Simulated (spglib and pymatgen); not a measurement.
Space group P-1 (No. 2); a = 9.145 Å, b = 10.183 Å, c = 10.371 Å, α = 86.16°, β = 63.95°, γ = 89.95°

| atom | site | symmetry | x | y | z |
|---|---|---|---|---|---|
| Ge | 2i | 1 | 0.2582 | 0.1788 | 0.7415 |
| Ge | 2i | 1 | 0.6980 | 0.5089 | 0.1771 |
| Ge | 2i | 1 | 0.3650 | 0.6975 | 0.3329 |
| Ge | 2i | 1 | 0.3583 | 0.2270 | 0.0159 |
| S | 2i | 1 | 0.2135 | 0.0883 | 0.9570 |
| S | 2i | 1 | 0.1518 | 0.3757 | 0.7472 |
| S | 2i | 1 | 0.5150 | 0.1702 | 0.5772 |
| S | 2i | 1 | 0.2629 | 0.4288 | 0.0455 |
| S | 2i | 1 | 0.4369 | 0.4895 | 0.3343 |
| S | 2i | 1 | 0.3754 | 0.7770 | 0.1239 |
| Br | 2i | 1 | 0.1159 | 0.0434 | 0.6659 |
| Br | 2i | 1 | 0.0945 | 0.6934 | 0.4913 |
| Br | 2i | 1 | 0.3234 | 0.1476 | 0.2397 |
| Br | 2i | 1 | 0.7914 | 0.2997 | 0.1655 |

Problem. Decompose the zone-centre vibrations into irreducible representations and say which are IR or Raman active.

Solution. Point group -1, 28 atoms in the primitive cell, 84 modes. Γ = 42Ag + 42Au. Acoustic: 3Au. IR active: 39Au. Raman active: 42Ag. Silent: none. (Labels as in phonopy's character tables, standard setting.)

Structure: Materials Project mp-540792, relaxed with DFT. Analysis: spglib and pymatgen, 0.01 Å.
